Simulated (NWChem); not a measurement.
```json
[
 {"": "A", "SMILES": "[OH][W]([F])(=[O])([F])[F]", "formula": "WHO2F3", "geometry optimised at": "PBE0/def2-SVP"},
 {"": "B", "SMILES": "[GaH2][N]=C=O", "formula": "CH2GaNO", "geometry optimised at": "B3LYP/6-31G* (spherical d)"},
 {"": "C", "SMILES": "Fc1ccccc1", "formula": "C6H5F", "geometry optimised at": "PBE0/def2-SVP"},
 {"": "D", "SMILES": "[Cl][W]([Cl])(=[O])=[S]", "formula": "WSOCl2", "geometry optimised at": "PBE0/def2-SVP"}
]
```

Question: Rank by dipole moment, lowest first, as NWChem gives it at LDA (Slater exchange, PW92)/def2-SVP; def2 core potentials past Kr. Flexible species stand in one conformer each, which need not be the lowest.

Answer: C (1.17 D), D (1.46 D), B (2.49 D), A (3.46 D)
